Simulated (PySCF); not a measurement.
Gas-phase reaction: 2 TiCl3OH + 2 HCl + 2 ClO = 2 TiCl2(OH)2 + 3 Cl2

Energies from PySCF (xtb for GFN2), thermal terms from the rigid-rotor harmonic-oscillator model, ideal gas at 1 bar. † marks an energy on the PBE0/def2-TZVP geometry and frequencies; other levels use their own. Open shells (unrestricted): ClO (multiplicity 2, electronic degeneracy 4); the rest are closed-shell singlets. GFN2 has no spin-polarisation term. Spin-orbit splitting is ignored; it lowers the true energy and changes the entropy of ClO. TiCl3OH, TiCl2(OH)2: computed as isolated molecules; such fragments, hydroxides, amides, oligomers or adducts are transient or little studied in the gas. The harmonic model lacks anharmonicity and excited electronic states, which grow with temperature; levels with a mode under 35 cm⁻¹ are left out. Soft modes under 120 cm⁻¹ make the harmonic entropy rough for TiCl3OH, TiCl2(OH)2. Warning, point group unlike the PBE0 one: TiCl2(OH)2, TiCl3OH (GFN2-xTB).

| level | ΔE electronic, kJ | ΔH°(298 K), kJ | ΔS°(298 K), J/K | ΔG°(1200 K), kJ |
|---|---|---|---|---|
| BLYP/def2-TZVP† | -257 | -239 | -167 | -44 |
| GFN2-xTB | -514 | -496 | -149 | -323 |
| PBE/def2-TZVP† | -271 | -253 | -167 | -58 |
| PBE0/def2-QZVP† | -282 | -263 | -167 | -68 |
| PBE0/def2-SVP† | -279 | -261 | -167 | -66 |
| PBE0/def2-TZVP | -278 | -260 | -167 | -65 |
| r2SCAN/def2-TZVP† | -251 | -232 | -167 | -37 |
| ωB97M-V/def2-TZVP† | -306 | -287 | -167 | -92 |
| ωB97X-V/def2-TZVP† | -290 | -272 | -167 | -76 |
ΔH° is lowest at GFN2-xTB and highest at r2SCAN/def2-TZVP†. No reference value is set beside these.
